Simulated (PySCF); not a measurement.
BeF, SMILES [Be+][F], charge +1. Atoms are numbered in the order given.

```xyz
2

Be     0.0000     0.0000    -0.9123
F      0.0000     0.0000     0.4055
```
Charge +1, spin multiplicity 1.

Geometry: PBE0-D3(BJ)/def2-TZVPD. The multiplicity is an assumed one; other spin states were not compared.

All values below come from PySCF with B3LYP/def2-TZVPD.

Mulliken values depend strongly on the basis, most of all with diffuse functions as here. ESP charges are fitted to the potential on shells at 1.4 to 2.0 van der Waals radii. Atomic charges (e):

```
atom  ESP fit    IAO  Mulliken
----  -------  -----  --------
Be1         ?   1.87      0.75
F2          ?  -0.87      0.25
```

### Question
Fill in the missing entries. (The exact figures need the calculation; the answer reports its results.)

### Answer

- Be1, ESP fit: 1.51
- F2, ESP fit: -0.51
